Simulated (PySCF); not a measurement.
NiO2, SMILES [O]=[Ni]=[O], multiplicity 1. Heavy atoms are numbered as in [Ni:1](=[O:2])=[O:3].

Coordinates come from a B3LYP-D3(BJ)/def2-TZVP optimisation. A frequency run showed that this geometry is not a minimum. The multiplicity is an assumed one; other spin states were not compared.

Level of theory: PBE/def2-TZVPD (PySCF).

Mulliken values depend strongly on the basis, most of all with diffuse functions as here. Atomic charges (e), one atom of each kind:

| atom | meta-Löwdin | Mulliken | IAO |
|---|---|---|---|
| Ni1 | 1.02 | 0.65 | ? |
| O2 | -0.51 | -0.33 | ? |

What belongs in the gaps? (Estimate from the structure and the level; the computed values follow.)


- Ni1, IAO: 1.00
- O2, IAO: -0.50
